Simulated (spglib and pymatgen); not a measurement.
# EuI₂ in P2₁/c

```cif
data_Eu4I8
_chemical_formula_sum 'Eu4 I8'
_space_group_name_H-M_alt 'P21/c'
_space_group_IT_number 14
_space_group_name_Hall '-P 2ybc'
_cell_length_a 7.71293
_cell_length_b 8.25182
_cell_length_c 7.95187
_cell_angle_alpha 90.000
_cell_angle_beta 98.701
_cell_angle_gamma 90.000
loop_
_atom_site_label
_atom_site_type_symbol
_atom_site_symmetry_multiplicity
_atom_site_Wyckoff_symbol
_atom_site_fract_x
_atom_site_fract_y
_atom_site_fract_z
_atom_site_occupancy
Eu1 Eu 4 e 0.78668 0.05325 0.19241 1
I1 I 4 e 0.07401 0.26932 0.00539 1
I2 I 4 e 0.59328 0.38575 0.29049 1
```

Q: Decompose the zone-centre vibrations into irreducible representations and say which are IR or Raman active.

A: Point group 2/m, 12 atoms in the primitive cell, 36 modes. Γ = 9Ag + 9Bg + 9Au + 9Bu. Acoustic: Au + 2Bu. IR active: 8Au + 7Bu. Raman active: 9Ag + 9Bg. Silent: none. (Labels as in phonopy's character tables, standard setting.)

Structure: Materials Project mp-23305, relaxed with DFT. Worked out with spglib and pymatgen to 0.01 Å.
